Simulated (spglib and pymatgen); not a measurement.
Simulated powder pattern, Cu Kα, λ = 1.54184 Å (kinematic, ideal powder, no thermal factors, no anomalous dispersion; the 14 strongest lines at most, above 1 %, up to 2θ = 90°):

```csv
2θ (°),I/Imax (%)
26.75,5.9
31.92,21
32.60,100
32.64,21
34.71,15
37.95,42
40.61,6.8
45.76,48
57.31,38
58.60,27
62.82,6.3
66.72,14
76.25,8.0
79.41,8.2
```

Q: Which structure gives this pattern?
A. Sr3Sc2Cu2S2O5, I4/mmm (No. 139), a = b = 4.0963 Å, c = 26.1584 Å, α = β = γ = 90.00°
B. Sr3Fe2Cu2S2O5, I4/mmm (No. 139), a = b = 3.9652 Å, c = 26.6583 Å, α = β = γ = 90.00°
C. Sr2FeCuSO3, P4/nmm, origin choice 1 (No. 129), a = b = 3.9519 Å, c = 15.7504 Å, α = β = γ = 90.00°
D. Sr2GaCuSO3, P4/nmm, origin choice 1 (No. 129), a = b = 3.9032 Å, c = 15.8384 Å, α = β = γ = 90.00°

A: B, Sr3Fe2Cu2S2O5, I4/mmm (No. 139), a = b = 3.9652 Å, c = 26.6583 Å, α = β = γ = 90.00°

Other candidates: Sr2FeCuSO3, DFT-relaxed, Materials Project mp-505312; Sr2GaCuSO3, DFT-relaxed, Materials Project mp-9425; Sr3Sc2Cu2S2O5, DFT-relaxed, Materials Project mp-15900.

Structure: Materials Project mp-505310, relaxed with DFT. Worked out with spglib and pymatgen to 0.01 Å.
